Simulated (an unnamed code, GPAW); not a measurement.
# Geometry or basis: what sets the conductance of furan-2,5-dithiol between two Ag chains

How well does furan-2,5-dithiol between two Ag chains conduct once its atoms have relaxed, and how much do cheaper levels lose?

Program: GPAW 26.7.0 and the unnamed code. Level of theory: unnamed-code plane waves; relaxation of the junction with the lead ends held; PAW set soft_1, in the first sound run; inputs show where later runs differ. Results are calculated unless marked as measured.

### 1. Set-up

The cell holds 23 atoms: 14 Ag, 2 S, 4 C, 1 O and 2 H. Its edges and angles: a = 14.145 Å, b = 9.000 Å, c = 42.782 Å, α = 90.0°, β = 90.0°, γ = 90.0°. Regions: left lead, 7 atoms (7 Ag); channel, 9 atoms (2 S, 4 C, 1 O and 2 H); right lead, 7 atoms (7 Ag). Vacuum lies along a and b. The structure is stacked along c, and the current runs across the ab planes.

### 2. Relaxation

Transmission follows bond lengths closely, so the atoms between the held lead ends are relaxed first, from a slightly shaken start that lets symmetry break.

File input.yaml:

```yaml
crystal:
  lattice:
    - [14.1451738727, 0.0, 0.0]
    - [0.0, 9.0, 0.0]
    - [0.0, 0.0, 42.7816771099]
  atoms:
    - { symbol: Ag, position: [0.5, 0.5, 0.0310880753] }
    - { symbol: Ag, position: [0.5, 0.5, 0.0932642259] }
    - { symbol: Ag, position: [0.5, 0.5, 0.1554403766] }
    - { symbol: Ag, position: [0.5, 0.5, 0.2176165272] }
    - { symbol: Ag, position: [0.5, 0.5, 0.2797926778] }
    - { symbol: Ag, position: [0.5011733909, 0.5007253354, 0.3419281638] }
    - { symbol: Ag, position: [0.4950818503, 0.5014383139, 0.4026539577] }
    - { symbol: S, position: [0.3533608388, 0.5020178972, 0.433707216] }
    - { symbol: C, position: [0.3728592932, 0.5009932712, 0.4728384869] }
    - { symbol: O, position: [0.4593748574, 0.5050253656, 0.4850514647] }
    - { symbol: H, position: [0.2292765233, 0.4975836157, 0.4940477655] }
    - { symbol: C, position: [0.3051063932, 0.5008538542, 0.4969046774] }
    - { symbol: C, position: [0.4514190443, 0.4979433505, 0.5173004627] }
    - { symbol: C, position: [0.3549613278, 0.5001739437, 0.5263267551] }
    - { symbol: S, position: [0.5495347805, 0.4998478252, 0.5433630657] }
    - { symbol: H, position: [0.3275050779, 0.4945970949, 0.5485890012] }
    - { symbol: Ag, position: [0.503832271, 0.5067837184, 0.5950023284] }
    - { symbol: Ag, position: [0.5012091911, 0.5000150714, 0.6576185855] }
    - { symbol: Ag, position: [0.5, 0.5, 0.7202073222] }
    - { symbol: Ag, position: [0.5, 0.5, 0.7823834728] }
    - { symbol: Ag, position: [0.5, 0.5, 0.8445596234] }
    - { symbol: Ag, position: [0.5, 0.5, 0.9067357741] }
    - { symbol: Ag, position: [0.5, 0.5, 0.9689119247] }
kpoints:
  mp_grid: { grid: [1, 1, 2] }
hamiltonian:
  xc: pbe
  pseudopotentials: { kind: paw, paw: { folder: soft_1 } }
scf:
  occupations: { method: fermi_dirac, width: 0.1 }
relax:
  f_tol: 0.03
  max_steps: 80
  constraints: [{ sites: [0, 1, 2, 3, 4, 18, 19, 20, 21, 22] }]
```

On the command line:

```bash
$ dft run input.yaml --threads 4 --pin off --max-ram 8192MiB --backend cpu --events-out ev --progress --plain --runs-dir out
```

Numbers of over 12 decimals in the logs are rounded to 6 here.

What it wrote:

```text
Engine: dft, aarch64-unknown-linux-gnu
Pseudopotentials: kind: paw
Pseudopotential: Ag, paw, valence charge 19, recommended cutoff 420 eV (normal), soft_1/Ag.paw
Pseudopotential: S, paw, valence charge 6, recommended cutoff 420 eV (normal), soft_1/S.paw
Pseudopotential: C, paw, valence charge 4, recommended cutoff 420 eV (normal), soft_1/C.paw
Pseudopotential: O, paw, valence charge 6, recommended cutoff 420 eV (normal), soft_1/O.paw
Pseudopotential: H, paw, valence charge 1, recommended cutoff 420 eV (normal), soft_1/H.paw
Functional definition: PBE
  parameter kappa = 0.804
  parameter beta = 0.066725
  exchange = pbe_x(kappa = kappa, mu = beta*pi^2/3)
  correlation = pbe_c(beta = beta)
Crystal: 23 atoms, lattice volume = 5446.388 Å³
Basis set: ecut = 420 eV, 106327 PW (Γ), exchange–correlation on 192×128×576 points (8 copies of the dense FFT grid, shifted against one another)
Bands: 182, of which v1, the nominal top of the filled ones, is band 151 counted from 1 (150 counted from 0)
Symmetry: 1 space group operations
Space group: P1 (ITA 1), of the structure as read, at distance tolerance 1.8e-4 Å
k-points: 2
Non-local potential: Ag, projectors of the file, l = 0: 3, l = 1: 2, l = 2: 2, l = 3: 1
Non-local potential: S, projectors of the file, l = 0: 2, l = 1: 2, l = 2: 1
Non-local potential: C, projectors of the file, l = 0: 2, l = 1: 2, l = 2: 1
Non-local potential: O, projectors of the file, l = 0: 2, l = 1: 2, l = 2: 1
Non-local potential: H, projectors of the file, l = 0: 2, l = 1: 1
PAW form: soft (Blöchl's): semilocal exchange-correlation on the pseudo side does not see the compensation charge
PAW one-centre angular grid: Ag, 590 points (default); XC on 64 Gauss nodes
PAW one-centre angular grid: S, 110 points (default); XC on 64 Gauss nodes
PAW one-centre angular grid: C, 110 points (default); XC on 64 Gauss nodes
PAW one-centre angular grid: O, 110 points (default); XC on 64 Gauss nodes
PAW one-centre angular grid: H, 110 points (default); XC on 64 Gauss nodes
Initial density: superposition of atomic densities (neutral atoms: chi_scale 0, normalization atom)
Initial wavefunctions: pseudopotential atomic-orbital guess
Functional: x = pbe(κ = 0.804, μ = 0.219515), c = pbe(β = 0.066725)
SCF iter   1: F=—  HF=-109660.581535 eV  |F-HF|=—  |Δ(HF+E_count)|=         —  Δρ=1.60e-2  dr2=2.45e1  ethr=3.10e-3  ⟨swp⟩=10.5  Hψ=2016  notcnv=0  defer=14
preconditioner: auto → LDOS  [insulator: Δε(μ)=0.306 eV  Ē_g=6.728 eV  σ=0.100 eV  W_gap=0.64  n_scr=456 (ndim 8)  ℏωp=6.8 eV  f_vac=0.825  D(μ)=6.21/eV (n_scr^D=8)  ε∞_Penn≈2.0  β→1.0]
SCF iter   2: F=—  HF=-109699.286964 eV  |F-HF|=—  |Δ(HF+E_count)|=    3.87e1  Δρ=3.89e-2  dr2=5.82e2  ethr=3.10e-3  ⟨swp⟩=4.5  Hψ=993  notcnv=0  defer=35  recentre
SCF iter   3: F=—  HF=-109656.864300 eV  |F-HF|=—  |Δ(HF+E_count)|=    4.24e1  Δρ=9.40e-3  dr2=1.23e1  ethr=3.10e-3  ⟨swp⟩=4.5  Hψ=1000  notcnv=0  defer=15
SCF iter   4: F=—  HF=-109655.020352 eV  |F-HF|=—  |Δ(HF+E_count)|=    1.84e0  Δρ=4.90e-3  dr2=3.51e0  ethr=3.10e-3  ⟨swp⟩=3.0  Hψ=653  notcnv=0  defer=30
SCF iter   5: F=—  HF=-109654.618743 eV  |F-HF|=—  |Δ(HF+E_count)|=   4.02e-1  Δρ=2.82e-3  dr2=1.41e0  ethr=1.16e-3  ⟨swp⟩=2.5  Hψ=628  notcnv=0  defer=31
SCF iter   6: F=—  HF=-109654.543468 eV  |F-HF|=—  |Δ(HF+E_count)|=   7.53e-2  Δρ=2.30e-3  dr2=7.72e-1  ethr=4.67e-4  ⟨swp⟩=3.0  Hψ=631  notcnv=0  defer=33
SCF iter   7: F=—  HF=-109654.490860 eV  |F-HF|=—  |Δ(HF+E_count)|=   5.26e-2  Δρ=9.40e-4  dr2=1.67e-1  ethr=2.55e-4  ⟨swp⟩=2.0  Hψ=600  notcnv=0  defer=33
SCF iter   8: F=—  HF=-109654.488531 eV  |F-HF|=—  |Δ(HF+E_count)|=   2.33e-3  Δρ=5.47e-4  dr2=2.70e-2  ethr=5.52e-5  ⟨swp⟩=2.0  Hψ=462  notcnv=0  defer=32
SCF iter   9: F=—  HF=-109654.485936 eV  |F-HF|=—  |Δ(HF+E_count)|=   2.59e-3  Δρ=3.48e-4  dr2=1.64e-2  ethr=8.94e-6  ⟨swp⟩=2.0  Hψ=524  notcnv=0  defer=32
SCF iter  10: F=—  HF=-109654.484867 eV  |F-HF|=—  |Δ(HF+E_count)|=   1.07e-3  Δρ=9.81e-5  dr2=5.97e-4  ethr=5.42e-6  ⟨swp⟩=2.0  Hψ=524  notcnv=0  defer=32
SCF iter  11: F=—  HF=-109654.485138 eV  |F-HF|=—  |Δ(HF+E_count)|=   2.71e-4  Δρ=4.79e-5  dr2=1.52e-4  ethr=1.98e-7  ⟨swp⟩=3.0  Hψ=526  notcnv=0  defer=32
SCF iter  12: F=—  HF=-109654.485231 eV  |F-HF|=—  |Δ(HF+E_count)|=   9.36e-5  Δρ=1.31e-5  dr2=2.30e-5  ethr=5.04e-8  ⟨swp⟩=2.5  Hψ=543  notcnv=0  defer=32
SCF iter  13: F=-109654.485246 eV  HF=-109654.485243 eV  |F-HF|=3.11e-6  |Δ(HF+E_count)|=   1.16e-5  Δρ=6.45e-6  dr2=3.58e-6  ethr=7.45e-9  ⟨swp⟩=4.5  Hψ=1084  notcnv=0
smearing: bands 150 to 151 share 2.045 electrons (they would hold 2.000 with every lower band full and every higher one empty; bands counted from 0; each is filled to between 0.4896 and 0.5384 of a full level; at each k-point the levels lie within 1.7e-2 eV, against a smearing width of 0.1000 eV). The entropy term TS of this state is 0.3446 eV
SCF 1 converged in 13 iterations: F = -109654.485246 eV  dr2 = 3.58e-6
  greatest PAW one-centre occupation: 1.001 electrons in one spin orbital (limit 2), on the Ag atom at site 16 (counted from 0), in its partial waves of l = 0
relax step   1: F+E_penalty+E_count = -109654.48524607 eV  Δ(F+E_penalty+E_count) = +0.000e0 eV  max|allowed force component| = 4.777e0 eV/Å  Δτ_max = 0.0000 Å  (13 SCF iters, dr2 threshold 2.25e-5 eV, accepted)
Initial density: handed on by an earlier stage of this run
Initial wavefunctions: those handed on with the density
iter 1 solved again at ethr=1.58e-4 eV; its pass at ethr=3.10e-3 eV (dr2=4.76e-1 eV) is discarded
SCF iter   1: F=—  HF=-109654.872566 eV  |F-HF|=—  |Δ(HF+E_count)|=         —  Δρ=4.00e-3  dr2=4.89e-1  ethr=1.58e-4  ⟨swp⟩=2.0  Hψ=1472  notcnv=0  defer=32
preconditioner: auto → LDOS  [metal: Δε(μ)=0.064 eV  Ē_g=7.009 eV  σ=0.100 eV  W_gap=0.16  n_scr=456 (ndim 8)  ℏωp=6.9 eV  f_vac=0.837  D(μ)=11.13/eV (n_scr^D=18)  β→1.0]
SCF iter   2: F=—  HF=-109654.830403 eV  |F-HF|=—  |Δ(HF+E_count)|=   4.22e-2  Δρ=1.64e-3  dr2=1.22e-1  ethr=1.58e-4  ⟨swp⟩=3.0  Hψ=566  notcnv=0  defer=32
SCF iter   3: F=—  HF=-109654.827699 eV  |F-HF|=—  |Δ(HF+E_count)|=   2.70e-3  Δρ=1.47e-3  dr2=9.44e-2  ethr=4.03e-5  ⟨swp⟩=3.0  Hψ=680  notcnv=0  defer=32
SCF iter   4: F=—  HF=-109654.809160 eV  |F-HF|=—  |Δ(HF+E_count)|=   1.85e-2  Δρ=4.90e-4  dr2=1.14e-2  ethr=3.12e-5  ⟨swp⟩=3.0  Hψ=540  notcnv=0  defer=32
SCF iter   5: F=—  HF=-109654.807027 eV  |F-HF|=—  |Δ(HF+E_count)|=   2.13e-3  Δρ=1.78e-4  dr2=1.69e-3  ethr=3.79e-6  ⟨swp⟩=2.0  Hψ=612  notcnv=0  defer=32
SCF iter   6: F=—  HF=-109654.807133 eV  |F-HF|=—  |Δ(HF+E_count)|=   1.06e-4  Δρ=7.63e-5  dr2=3.94e-4  ethr=5.60e-7  ⟨swp⟩=2.0  Hψ=524  notcnv=0  defer=32
[...]
SCF iter   5: F=—  HF=-109654.909179 eV  |F-HF|=—  |Δ(HF+E_count)|=   7.50e-4  Δρ=1.41e-4  dr2=1.22e-3  ethr=1.66e-6  ⟨swp⟩=2.0  Hψ=524  notcnv=0  defer=32
SCF iter   6: F=—  HF=-109654.909259 eV  |F-HF|=—  |Δ(HF+E_count)|=   7.98e-5  Δρ=6.89e-5  dr2=3.47e-4  ethr=4.03e-7  ⟨swp⟩=2.0  Hψ=524  notcnv=0  defer=32
SCF iter   7: F=—  HF=-109654.909359 eV  |F-HF|=—  |Δ(HF+E_count)|=   9.98e-5  Δρ=3.33e-5  dr2=1.00e-4  ethr=1.15e-7  ⟨swp⟩=2.0  Hψ=636  notcnv=0  defer=32
SCF iter   8: F=-109654.909365 eV  HF=-109654.909369 eV  |F-HF|=3.65e-6  |Δ(HF+E_count)|=   1.02e-5  Δρ=1.42e-5  dr2=2.37e-5  ethr=3.31e-8  ⟨swp⟩=3.0  Hψ=1346  notcnv=0
SCF 3 converged in 8 iterations: F = -109654.909365 eV  dr2 = 2.37e-5
relax step   3: F+E_penalty+E_count = -109654.90936547 eV  Δ(F+E_penalty+E_count) = -1.021e-1 eV  max|allowed force component| = 6.692e-1 eV/Å  Δτ_max = 0.1243 Å  (8 SCF iters, dr2 threshold 1.00e-4 eV, accepted)
[... from here on, the SCF cycles and remarks between the steps are left out ...]
relax step   4: F+E_penalty+E_count = -109654.97055430 eV  Δ(F+E_penalty+E_count) = -6.119e-2 eV  max|allowed force component| = 3.084e-1 eV/Å  Δτ_max = 0.2000 Å  (8 SCF iters, dr2 threshold 5.19e-5 eV, accepted)
relax step   5: F+E_penalty+E_count = -109655.02367661 eV  Δ(F+E_penalty+E_count) = -5.312e-2 eV  max|allowed force component| = 1.700e-1 eV/Å  Δτ_max = 0.1953 Å  (8 SCF iters, dr2 threshold 1.61e-5 eV, accepted)
relax step   6: F+E_penalty+E_count = -109655.05677594 eV  Δ(F+E_penalty+E_count) = -3.310e-2 eV  max|allowed force component| = 1.209e-1 eV/Å  Δτ_max = 0.1977 Å  (7 SCF iters, dr2 threshold 6.14e-6 eV, accepted)
relax step   7: F+E_penalty+E_count = -109655.07349508 eV  Δ(F+E_penalty+E_count) = -1.672e-2 eV  max|allowed force component| = 9.030e-2 eV/Å  Δτ_max = 0.2000 Å  (10 SCF iters, dr2 threshold 4.45e-6 eV, accepted)
relax step   8: F+E_penalty+E_count = -109655.08321088 eV  Δ(F+E_penalty+E_count) = -9.716e-3 eV  max|allowed force component| = 5.227e-2 eV/Å  Δτ_max = 0.1951 Å  (10 SCF iters, dr2 threshold 4.13e-6 eV, accepted)
relax step   9: F+E_penalty+E_count = -109655.08589226 eV  Δ(F+E_penalty+E_count) = -2.681e-3 eV  max|allowed force component| = 5.627e-2 eV/Å  Δτ_max = 0.0868 Å  (11 SCF iters, dr2 threshold 9.16e-7 eV, accepted)
relax step  10: F+E_penalty+E_count = -109655.08679690 eV  Δ(F+E_penalty+E_count) = -9.046e-4 eV  max|allowed force component| = 4.528e-2 eV/Å  Δτ_max = 0.0769 Å  (10 SCF iters, dr2 threshold 1.06e-6 eV, accepted)
relax step  11: F+E_penalty+E_count = -109655.08732501 eV  Δ(F+E_penalty+E_count) = -5.281e-4 eV  max|allowed force component| = 2.578e-2 eV/Å  Δτ_max = 0.0201 Å  (8 SCF iters, dr2 threshold 1.33e-6 eV, accepted)
iter 1 solved again at ethr=3.36e-10 eV; its pass at ethr=3.10e-3 eV (dr2=1.02e-6 eV) is discarded
SCF iter   1: F=—  HF=-109655.087339 eV  |F-HF|=—  |Δ(HF+E_count)|=         —  Δρ=2.80e-6  dr2=1.02e-6  ethr=3.36e-10  ⟨swp⟩=1.0  Hψ=856  notcnv=0  defer=36
preconditioner: auto → LDOS  [metal: Δε(μ)=0.057 eV  Ē_g=6.994 eV  σ=0.100 eV  W_gap=0.14  n_scr=456 (ndim 8)  ℏωp=6.9 eV  f_vac=0.836  D(μ)=10.85/eV (n_scr^D=18)  β→1.0]
SCF iter   2: F=—  HF=-109655.087326 eV  |F-HF|=—  |Δ(HF+E_count)|=   1.32e-5  Δρ=2.90e-6  dr2=9.72e-7  ethr=3.36e-10  ⟨swp⟩=2.0  Hψ=608  notcnv=0  defer=36
SCF iter   3: F=—  HF=-109655.087326 eV  |F-HF|=—  |Δ(HF+E_count)|=   7.72e-8  Δρ=1.69e-6  dr2=4.09e-7  ethr=3.22e-10  ⟨swp⟩=2.5  Hψ=581  notcnv=0  defer=36
SCF iter   4: F=—  HF=-109655.087326 eV  |F-HF|=—  |Δ(HF+E_count)|=   1.18e-7  Δρ=1.05e-6  dr2=1.21e-7  ethr=1.35e-10  ⟨swp⟩=2.0  Hψ=514  notcnv=0  defer=36
SCF iter   5: F=-109655.087326 eV  HF=-109655.087326 eV  |F-HF|=2.74e-8  |Δ(HF+E_count)|=   1.51e-8  Δρ=4.86e-7  dr2=2.50e-8  ethr=3.31e-11  ⟨swp⟩=5.0  Hψ=1310  notcnv=0
SCF 12 converged in 5 iterations: F = -109655.087326 eV  dr2 = 2.50e-8
relax step  12: F+E_penalty+E_count = -109655.08732566 eV  Δ(F+E_penalty+E_count) = -6.541e-7 eV  max|allowed force component| = 2.545e-2 eV/Å  Δτ_max = 0.0000 Å  (5 SCF iters, accepted)
SCF converged after 5 iterations
Free energy (F): -109655.087326 eV
Harris-Foulkes:  -109655.087326 eV  (|F-HF|=2.74e-8)
Internal energy: -109654.761332 eV  (E = F + TS)
E sigma→0 (E₀):  -109654.924329 eV
Entropy (-TS):   -0.325994 eV (-14.174 meV/atom)
Fermi energy:    -3.816911 eV
--- Per-component energies (eV) ---
  E_band       = -8938.259112
  E_kinetic    = 7321.746091
  E_local      = -116291.562161  (includes V_loc(G=0)·N_el)
  E_nonlocal   = 681.747981
  E_hartree    = 54901.661531
  E_xc         = -2647.094573
  E_vxc        = -3278.879636  (∫ρ·V_xc dr)
  E_paw        = -57199.259892  (= ΣΔE_a)
  E_vpaw       = -7174.638411  (= ΣTr[D̂ρ^β])
  E_aug_tail   = 0.004002  (compensation charges beyond the density's cutoff)
  E_ewald      = 3577.995689
  E_smearing   = -0.325994  (= −TS)
  E_closure    = -0.000000  (closes the sum)
  Σ components = -109655.087326   (vs F -109655.087326, Δ=0.00e0)
--- Forces (eV/Å), atoms counted from 1 ---
  atom   1  Ag     0.00013502    -0.00001538    -0.02472249
  atom   2  Ag    -0.00045412     0.00002710     0.02668472
  atom   3  Ag    -0.00462983     0.00029171    -0.02941651
  atom   4  Ag     0.02602110    -0.00164458     0.05143981
  atom   5  Ag    -0.02583183     0.00222232     0.25250262
  atom   6  Ag    -0.00348026    -0.00086687     0.00081137
  atom   7  Ag    -0.00341582    -0.00227944     0.00063903
  atom   8  S     -0.00014842     0.00769394     0.00067914
  atom   9  C      0.02511766    -0.01666668     0.00263670
  atom  10  O     -0.02544998     0.01479073     0.00860024
  atom  11  H      0.00025140    -0.00053827     0.00065066
  atom  12  C     -0.00218485     0.00117997    -0.00445557
  atom  13  C     -0.00139712    -0.01794012    -0.01686396
  atom  14  C      0.01304018     0.01094061    -0.00189058
  atom  15  S      0.00139635     0.00458191    -0.00163348
  atom  16  H     -0.00232099    -0.00159839    -0.00090608
  atom  17  Ag     0.00286142    -0.00379297     0.00347935
  atom  18  Ag    -0.00313462     0.00036870    -0.00707310
  atom  19  Ag     0.02312710     0.01128627    -0.23157240
  atom  20  Ag    -0.02348375    -0.00959898    -0.06021857
  atom  21  Ag     0.00363966     0.00142080     0.03428989
  atom  22  Ag     0.00044456     0.00018013    -0.02915052
  atom  23  Ag    -0.00009750    -0.00004437     0.02545118
  max |Σ_I F_I| component: 3.85e-5 eV/Å
--- Relaxed structure (12 steps of the walk, 12 accepted, 0 SCFs on fresh bases) ---
  F+E_penalty+E_count = -109655.08732566 eV   max|allowed force component| = 2.545e-2 eV/Å
  atoms:
    - { symbol: Ag, position: [0.5, 0.5, 0.031088] }
    - { symbol: Ag, position: [0.5, 0.5, 0.0932642259] }
    - { symbol: Ag, position: [0.5, 0.5, 0.1554403766] }
    - { symbol: Ag, position: [0.5, 0.5, 0.217617] }
    - { symbol: Ag, position: [0.5, 0.5, 0.2797926778] }
    - { symbol: Ag, position: [0.565331, 0.493046, 0.339674] }
    - { symbol: Ag, position: [0.478261, 0.501358, 0.395561] }
    - { symbol: S, position: [0.358553, 0.505032, 0.436202] }
    - { symbol: C, position: [0.378446, 0.501937, 0.475086] }
    - { symbol: O, position: [0.466118, 0.503567, 0.489237] }
    - { symbol: H, position: [0.232696, 0.496217, 0.493862] }
    - { symbol: C, position: [0.308033, 0.498374, 0.498554] }
    - { symbol: C, position: [0.451536, 0.501956, 0.521467] }
    - { symbol: C, position: [0.353445, 0.498523, 0.527231] }
    - { symbol: S, position: [0.547491, 0.504054, 0.544925] }
    - { symbol: H, position: [0.322036, 0.496582, 0.550363] }
    - { symbol: Ag, position: [0.497436, 0.495756, 0.599647] }
    - { symbol: Ag, position: [0.443462, 0.463545, 0.659677] }
    - { symbol: Ag, position: [0.5, 0.5, 0.7202073222] }
    - { symbol: Ag, position: [0.5, 0.5, 0.782383] }
    - { symbol: Ag, position: [0.5, 0.5, 0.844560] }
    - { symbol: Ag, position: [0.5, 0.5, 0.9067357741] }
    - { symbol: Ag, position: [0.5, 0.5, 0.9689119247] }
```

It took 8.2 min on 4 threads of Arm Neoverse V1, shared host; peak memory 5.6 GiB; 31 min of CPU time.

Step by step:

| step | energy less that of the first step (eV) | largest force component (eV/Å) |
| --- | --- | --- |
| 1 | 0.0000 | 4.7766 |
| 2 | -0.3220 | 1.6259 |
| 3 | -0.4241 | 0.6692 |
| 4 | -0.4853 | 0.3084 |
| 5 | -0.5384 | 0.1700 |
| 6 | -0.5715 | 0.1209 |
| 7 | -0.5882 | 0.0903 |
| 8 | -0.5980 | 0.0523 |
| 9 | -0.6006 | 0.0563 |
| 10 | -0.6016 | 0.0453 |
| 11 | -0.6021 | 0.0258 |
| 12 | -0.6021 | 0.0255 |

The atoms that moved most (Å):

| atom | dx | dy | dz | length |
| --- | --- | --- | --- | --- |
| Ag6 | 0.908 | -0.069 | -0.096 | 0.915 |
| Ag18 | -0.817 | -0.328 | 0.088 | 0.885 |
| Ag7 | -0.238 | -0.001 | -0.303 | 0.386 |
| Ag17 | -0.090 | -0.099 | 0.199 | 0.240 |
| O10 | 0.095 | -0.013 | 0.179 | 0.203 |
| C13 | 0.002 | 0.036 | 0.178 | 0.182 |
| S8 | 0.073 | 0.027 | 0.107 | 0.132 |
| C9 | 0.079 | 0.008 | 0.096 | 0.125 |

Numbers from this step:

```yaml
free_energy: -109655.0873 eV
smearing_term_ts: 0.3260 eV
symmetry_operations: 1
```

The relaxation lowered the energy of the cell by 0.602 eV.

[end of part 1 of 4]

[Logs are printed without paths, hosts, clocks, repeated set-up lines and the standing remarks that a program may print on its own settings, such as how far it seeks lower states.]

[Hosts, paths, dates, database ids (printed as entryN), source tags and the programs' standing remarks are cut or masked in the printed files.]
